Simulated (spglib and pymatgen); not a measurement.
Film: AlSiTe3, P-31m (No. 162), a = b = 6.8893 Å, c = 7.4173 Å, α = β = 90.00°, γ = 120.00°.

Substrate: Ge, Fd-3m, origin choice 1 (No. 227), a = b = c = 5.6749 Å, α = β = γ = 90.00°; face (110).

Q: How well do low-index faces of AlSiTe3 match Ge (110)? Give a small common cell within about 3 % in length and 1 % in angle.

A: One answer among several that fit: lattice matching after Zur and McGill, cells up to 250 Å², about 3 % in length and 1 % in angle, strain as put on the film; geometry alone, chemistry at the interface ignored.

| film face | film meshes | substrate meshes | area (Å²) | side 1 (Å) | side 2 (Å) | angle (°) | strain 1 (%) | strain 2 (%) |
|---|---|---|---|---|---|---|---|---|
| (001) | none | – | – | – | – | – | – | – |
| (100) | 4 | 9 | 204.9 | 6.95 | 29.49 | 90.0 | +0.9 | -0.6 |
| (110) | none | – | – | – | – | – | – | – |
| (012) | none | – | – | – | – | – | – | – |

Ge: Coordinates from mp-32 of the Materials Project (computed, not measured).

Coordinates from mp-31220 of the Materials Project (computed, not measured). By spglib and pymatgen, symprec 0.01 Å.
